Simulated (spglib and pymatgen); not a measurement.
The cell below is in an arbitrary setting: basis, origin, orientation and order of atoms are not standard.

```cif
data_O20P4V4
_chemical_formula_sum 'O20 P4 V4'
_space_group_name_H-M_alt 'P 1'
_space_group_IT_number 1
_cell_length_a 12.05922
_cell_length_b 10.36534
_cell_length_c 9.76789
_cell_angle_alpha 55.445
_cell_angle_beta 99.501
_cell_angle_gamma 149.265
loop_
_space_group_symop_operation_xyz
  'x, y, z'
loop_
_atom_site_label
_atom_site_type_symbol
_atom_site_fract_x
_atom_site_fract_y
_atom_site_fract_z
_atom_site_occupancy
O1 O 0.98670 0.20776 0.76800 1
O2 O 0.26134 0.23268 0.69240 1
O3 O 0.46803 0.85028 0.28667 1
O4 O 0.66598 0.89962 0.08872 1
O5 O 0.51782 0.99462 0.93592 1
O6 O 0.73424 0.46788 0.52046 1
O7 O 0.15167 0.71756 0.60303 1
O8 O 0.64684 0.36134 0.10786 1
O9 O 0.99272 0.71980 0.76198 1
O10 O 0.22941 0.11166 0.02529 1
O11 O 0.36872 0.34552 0.18694 1
O12 O 0.91305 0.97894 0.34165 1
O13 O 0.01236 0.48370 0.44138 1
O14 O 0.38836 0.10942 0.86634 1
O15 O 0.86326 0.83460 0.69240 1
O16 O 0.76680 0.74360 0.18694 1
O17 O 0.71510 0.92960 0.53960 1
O18 O 0.11974 0.59654 0.93592 1
O19 O 0.61428 0.08562 0.44138 1
O20 O 0.39438 0.62146 0.86032 1
P1 P 0.44042 0.04460 0.81428 1
P2 P 0.70088 0.80506 0.05382 1
P3 P 0.68020 0.02416 0.57450 1
P4 P 0.94066 0.78462 0.81404 1
V1 V 0.34562 0.80392 0.40908 1
V2 V 0.50392 0.46222 0.75078 1
V3 V 0.87716 0.36700 0.87754 1
V4 V 0.03546 0.02530 0.21924 1
```

Task: Determine the space group and list the independent atoms.

Result: Orthorhombic, point group mmm, Pearson symbol oP28; the primitive cell holds 28 atoms. Sites, in one of the equivalent choices of origin:

Space group Pnma (No. 62); a = 7.5781 Å, b = 6.1631 Å, c = 7.0720 Å, α = β = γ = 90.00°

| atom | site | symmetry | x | y | z |
|---|---|---|---|---|---|
| V | 4c | .m. | 0.1708 | 0.2500 | 0.7658 |
| P | 4c | .m. | 0.3802 | 0.2500 | 0.3801 |
| O | 4c | .m. | 0.0492 | 0.2500 | 0.0030 |
| O | 8d | 1 | 0.3745 | 0.0510 | 0.2527 |
| O | 4c | .m. | 0.1307 | 0.7500 | 0.3418 |
| O | 4c | .m. | 0.2159 | 0.2500 | 0.5096 |

Structure: Materials Project mp-25265, relaxed with DFT. (spglib and pymatgen; tolerance 0.01 Å.)
